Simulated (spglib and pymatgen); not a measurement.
Total pair distribution g(r) of the ideal crystal, all pairs weighted alike, broadened by a Gaussian of σ = 0.08 Å:

(r (Å), g(r)): (2.5, 0.00); (2.6, 0.06); (2.7, 1.43); (2.8, 7.52); (2.9, 8.32); (3.0, 1.93); (3.1, 0.09); (3.2, 0.00); (3.3, 0.00); (3.4, 0.00); (3.5, 0.00); (3.6, 0.00); (3.7, 0.00); (3.8, 0.02); (3.9, 0.49); (4.0, 2.09); (4.1, 1.87); (4.2, 0.35); (4.3, 0.01); (4.4, 0.00); (4.5, 0.00); (4.6, 0.00); (4.7, 0.04); (4.8, 1.04); (4.9, 5.17); (5.0, 5.40); (5.1, 1.18); (5.2, 0.05); (5.3, 0.00); (5.4, 0.00); (5.5, 0.06); (5.6, 0.79); (5.7, 2.34); (5.8, 1.46); (5.9, 0.19); (6.0, 0.01)

**Question.** To which candidate does the pair distribution belong?
A) LiAg, I4₁/amd, origin choice 1 (No. 141), a = b = 4.6563 Å, c = 6.0532 Å, α = β = γ = 90.00°
B) Ag2S, P2₁/m (No. 11), a = 4.2218 Å, b = 7.4048 Å, c = 4.2336 Å, α = γ = 90.00°, β = 111.80°
C) Li3Sb, Fm-3m (No. 225), a = b = c = 6.5449 Å, α = β = γ = 90.00°
D) LiAg3, I4/mmm (No. 139), a = b = 4.0438 Å, c = 8.1006 Å, α = β = γ = 90.00°

**Answer.** D, LiAg3, I4/mmm (No. 139), a = b = 4.0438 Å, c = 8.1006 Å, α = β = γ = 90.00°

Other candidates: Ag2S, DFT-relaxed, Materials Project mp-556225; LiAg, DFT-relaxed, Materials Project mp-1018026; Li3Sb, DFT-relaxed, Materials Project mp-2074.

Structure: Materials Project mp-862716, relaxed with DFT. Analysis: spglib and pymatgen, 0.01 Å.
